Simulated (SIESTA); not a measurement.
**Worked example: self-consistent single point of SrI₂ (P4_2/mnm, 6 atoms in the cell) in SIESTA**

Computed with GGA PBEsol, numerical atomic orbitals DZP, PseudoDojo PBEsol standard norm-conserving potentials (rewritten from UPF to PSML) (SIESTA).

Input as run:

```
# files in the folder: Sr.psml I.psml (PseudoDojo PBEsol standard)
SystemName  SrI2
SystemLabel sri2

NumberOfAtoms                6
NumberOfSpecies              2
%block ChemicalSpeciesLabel
  1 38 Sr
  2 53 I
%endblock ChemicalSpeciesLabel
LatticeConstant              1.0 Ang
%block LatticeVectors
     7.718570000    0.000000000    0.000000000
     0.000000000    7.718570000    0.000000000
     0.000000000    0.000000000    4.974060000
%endblock LatticeVectors
AtomicCoordinatesFormat      Fractional
%block AtomicCoordinatesAndAtomicSpecies
     0.000000000    0.000000000    0.000000000  1
     0.500000000    0.500000000    0.500000000  1
     0.301910000    0.301910000    0.000000000  2
     0.698090000    0.698090000    0.000000000  2
     0.198090000    0.801910000    0.500000000  2
     0.801910000    0.198090000    0.500000000  2
%endblock AtomicCoordinatesAndAtomicSpecies

XC.functional                GGA
XC.authors                   PBEsol
PAO.BasisSize                DZP
PAO.EnergyShift              0.01 Ry
MeshCutoff                   350 Ry
%block kgrid.MonkhorstPack
    3   0   0  0.0
    0   3   0  0.0
    0   0   5  0.0
%endblock kgrid.MonkhorstPack
OccupationFunction           FD
ElectronicTemperature        10 K

MaxSCFIterations             150
SCF.Mixer.Method             Pulay
SCF.Mixer.Weight             0.2
SCF.Mixer.History            6
SCF.DM.Tolerance             1.0E-05
Diag.ParallelOverK           true
WriteForces                  true
```

The program printed (abridged):

```
reinit: Reading from file input.fdf

reinit: System Name: SrI2
reinit: System Label: sri2

coor:   Atomic-coordinates input format  =     Fractional

siesta: Atomic coordinates (Bohr) and species
siesta:      0.00000   0.00000   0.00000  1        1
siesta:      7.29299   7.29299   4.69981  1        2
siesta:      4.40365   4.40365   0.00000  2        3
siesta:     10.18233  10.18233   0.00000  2        4
siesta:      2.88934  11.69665   4.69981  2        5
siesta:     11.69665   2.88934   4.69981  2        6

siesta: System type = bulk

initatomlists: Number of atoms, orbitals, and projectors:      6    70   164

siesta: ******************** Simulation parameters ****************************
redata: Spin configuration                          = none
redata: Time-Reversal Symmetry                      = T
redata: Number of Atomic Species                    =        2
redata: Mesh Cutoff                                 =   350.0000 Ry
redata: Net charge of the system                    =     0.0000 |e|
redata: Min. number of SCF Iter                     =        0
redata: Max. number of SCF Iter                     =      150
redata: SCF convergence failure will abort job
redata: SCF mix quantity                            = Hamiltonian
redata: Mix DM or H after convergence               =   F
redata: Recompute H after scf cycle                 =   F
redata: Mix DM in first SCF step                    =   T
redata: No kicks to SCF
redata: DM Mixing Weight for Kicks                  =     0.5000
redata: Require Harris convergence for SCF          =   F
redata: Harris energy tolerance for SCF             =     0.000100 eV
redata: Require DM convergence for SCF              =   T
redata: DM tolerance for SCF                        =     0.000010
redata: Require EDM convergence for SCF             =   F
redata: EDM tolerance for SCF                       =     0.001000 eV
redata: Require H convergence for SCF               =   T
redata: Hamiltonian tolerance for SCF               =     0.001000 eV
redata: Require (free) Energy convergence for SCF   =   F
redata: (free) Energy tolerance for SCF             =     0.000100 eV
redata: Using DFT-D3 dispersion                     =   F
redata: Using Saved Data (generic)                  =   F
redata: Method of Calculation                       = Diagonalization
redata: Electronic Temperature                      =    10.0000 K
redata: Number of TDED substeps                     =        3
redata: Dynamics option                             = Single-point calculation
redata: Save all siesta data in one NC              =   F
redata: ***********************************************************************

%block SCF.Mixers
  Pulay
%endblock SCF.Mixers

%block SCF.Mixer.Pulay
  # Mixing method
  method pulay
  variant stable

  # Mixing options
  weight 0.2000
  weight.linear 0.2000
  history 6
%endblock SCF.Mixer.Pulay

DM_history_depth set to one: no extrapolation allowed by default for geometry relaxation
Size of DM history Fstack: 1
Total number of electrons:    48.000000
Total ionic charge:    48.000000

* ProcessorY, Blocksize:    1  64

* Orbital distribution balance (max,min):    70    70

 Kpoints in:           27 . Kpoints trimmed:           23

siesta: k-grid: Number of k-points = 23
siesta: k-points from Monkhorst-Pack grid
siesta: k-cutoff (effective) =    11.578 Ang
siesta: k-point supercell and displacements
siesta: k-grid:     3     0     0      0.000
siesta: k-grid:     0     3     0      0.000
siesta: k-grid:     0     0     5      0.000

diag: Algorithm                                     = D&C
diag: Parallel over k                               =   F
diag: Use parallel 2D distribution                  =   F
diag: Parallel block-size                           = 64
diag: Parallel distribution                         =     1 x     1
diag: Used triangular part                          = Lower
diag: Absolute tolerance                            =  0.100E-15
diag: Orthogonalization factor                      =  0.100E-05
diag: Memory factor                                 =  1.0000

superc: Internal auxiliary supercell:     3 x     3 x     5  =      45
superc: Number of atoms, orbitals, and projectors:    270   3150   7380

                        Single-point calculation

superc: Internal auxiliary supercell:     3 x     3 x     5  =      45
superc: Number of atoms, orbitals, and projectors:    270   3150   7380

outcell: Unit cell vectors (Ang):
        7.718570    0.000000    0.000000
        0.000000    7.718570    0.000000
        0.000000    0.000000    4.974060

outcell: Cell vector modules (Ang)   :    7.718570    7.718570    4.974060
outcell: Cell angles (23,13,12) (deg):     90.0000     90.0000     90.0000
outcell: Cell volume (Ang**3)        :    296.3362
new_DM -- step:     1
Initializing Density Matrix...

Attempting to read DM from file... Failed...
DM filled with atomic data:

InitMesh: MESH = 90 x 90 x 60 = 486000
InitMesh: Mesh cutoff (required, used) =   350.000   375.762 Ry

stepf: Fermi-Dirac step function

        iscf     Eharris(eV)        E_KS(eV)     FreeEng(eV)     dDmax    Ef(eV) dHmax(eV)
   scf:    1    -3273.991046    -3270.667809    -3270.667809  1.692379 -3.517248  3.452144
   scf:    2    -3270.938354    -3270.806779    -3270.806779  0.019774 -3.928520  2.550292
   scf:    3    -3271.042749    -3270.945599    -3270.945599  0.048223 -5.020187  0.227500
   scf:    4    -3270.951924    -3270.949520    -3270.949520  0.012755 -5.203403  0.057944
   scf:    5    -3270.949716    -3270.949640    -3270.949640  0.001817 -5.156831  0.028340
   scf:    6    -3270.949681    -3270.949662    -3270.949662  0.001077 -5.175953  0.005426
   scf:    7    -3270.949668    -3270.949666    -3270.949666  0.000964 -5.173225  0.000658
   scf:    8    -3270.949666    -3270.949666    -3270.949666  0.000014 -5.173057  0.001025
   scf:    9    -3270.949666    -3270.949666    -3270.949666  0.000025 -5.173578  0.000006
   scf:   10    -3270.949666    -3270.949666    -3270.949666  0.000000 -5.173577  0.000005

SCF Convergence by DM+H criterion
max |DM_out - DM_in|         :     0.0000002796
max |H_out - H_in|      (eV) :     0.0000050201
SCF cycle converged after 10 iterations

Using DM_out to compute the final energy and forces

siesta: E_KS(eV) =            -3270.9497

siesta: E_KS - E_eggbox =     -3270.9497

siesta: Atomic forces (eV/Ang):
     1    0.000000   -0.000000   -0.000000
     2   -0.000000   -0.000000   -0.000000
     3    0.056631    0.056631    0.000000
     4   -0.056631   -0.056631    0.000000
     5   -0.056631    0.056631    0.000000
     6    0.056631   -0.056631    0.000000
   Tot   -0.000000    0.000000    0.000000
   Max    0.056631
   Res    0.037754    sqrt( Sum f_i^2 / 3N )
   Max    0.056631    constrained

Stress tensor Voigt[x,y,z,yz,xz,xy] (kbar):        6.80        6.80        3.55        0.00        0.00       -0.00
(Free)E + p*V (eV/cell)    -3272.0064
Target enthalpy (eV/cell)    -3270.9497

siesta: Program's energy decomposition (eV):
siesta: Ebs     =      -734.794034
siesta: Eions   =      5583.508203
siesta: Ena     =      1816.420626
siesta: Ekin    =       845.535938
siesta: Enl     =       498.121283
siesta: Eso     =         0.000000
siesta: Edftu   =         0.000000
siesta: DEna    =        36.201462
siesta: DUscf   =         1.058660
siesta: DUext   =         0.000000
siesta: Ex      =      -803.243229
siesta: Ec      =       -81.536203
siesta: Exc     =      -884.779432
siesta: Eharris =     -3270.949666
siesta: Etot    =     -3270.949666
siesta: FreeEng =     -3270.949666

siesta: Atomic forces (eV/Ang):
siesta:      1    0.000000   -0.000000   -0.000000
siesta:      2   -0.000000   -0.000000   -0.000000
siesta:      3    0.056631    0.056631    0.000000
siesta:      4   -0.056631   -0.056631    0.000000
siesta:      5   -0.056631    0.056631    0.000000
siesta:      6    0.056631   -0.056631    0.000000
siesta: ----------------------------------------
siesta:    Tot   -0.000000    0.000000    0.000000

siesta: Stress tensor (static) (eV/Ang**3):
siesta:     0.004242   -0.000000    0.000000
siesta:    -0.000000    0.004242    0.000000
siesta:     0.000000    0.000000    0.002214

siesta: Cell volume =        296.336204 Ang**3

siesta: Pressure (static):
siesta:                Solid            Molecule  Units
siesta:          -0.00003884         -0.00004106  Ry/Bohr**3
siesta:          -0.00356584         -0.00377003  eV/Ang**3
siesta:          -5.71310901         -6.04025000  kBar
```

The run converged in 10 iterations.

The starting cell comes from a database of computed structures (which also holds hypothetical and non-ambient phases and stackings), without a prior relaxation at this level. Values carry the incompleteness of an atom-centred basis.
